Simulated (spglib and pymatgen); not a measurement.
Pb in C2/m

Space group C2/m (No. 12); a = 6.0772 Å, b = 3.5006 Å, c = 6.4519 Å, α = 90.00°, β = 109.14°, γ = 90.00°

| atom | site | symmetry | x | y | z |
|---|---|---|---|---|---|
| Pb | 4i | m | 0.0915 | 0.0000 | 0.2737 |

Task: Expand the sites to the full conventional cell.

Result: 4 atoms, in fractional coordinates:

```csv
atom,x,y,z
Pb,0.0915,0.0000,0.2737
Pb,0.4085,0.5000,0.7263
Pb,0.5915,0.5000,0.2737
Pb,0.9085,0.0000,0.7263
```

Coordinates from mp-1057273 of the Materials Project (computed, not measured). Worked out with spglib and pymatgen to 0.01 Å.
